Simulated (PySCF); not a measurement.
Gas-phase reaction: 2 MoO2(OH)2 + 2 O2 + MoOF4 = 3 MoO3 + 4 HOF

Method: PySCF energies plus ideal-gas RRHO corrections (1 bar). † marks an energy on the PBE0/def2-TZVP geometry and frequencies. CCSD(T) freezes the core. Open shells (unrestricted): O2 (multiplicity 3); the rest are closed-shell singlets. Mo: scalar-relativistic def2 core potential, no spin-orbit coupling. CCSD(T) isn't extrapolated to the basis-set limit. Strong static correlation: MoO3. Warning, large T1 diagnostic: MoO2(OH)2, MoO3, MoOF4 (CCSD(T)/def2-TZVPP†).

CCSD(T)/def2-TZVPP† gives ΔH°(298 K) = 1677 kJ.

Problem. What do LDA/def2-TZVP†, HF/def2-TZVP†, r2SCAN/def2-TZVP† give?

Solution. LDA/def2-TZVP†: 1772 kJ; HF/def2-TZVP†: 2063 kJ; r2SCAN/def2-TZVP†: 1798 kJ. For scale, ΔH°(298 K) is 1677 kJ at this level, 1761 kJ at ωB97M-V/def2-TZVP†, and runs from 1487 to 2063 kJ over the 18 levels computed.
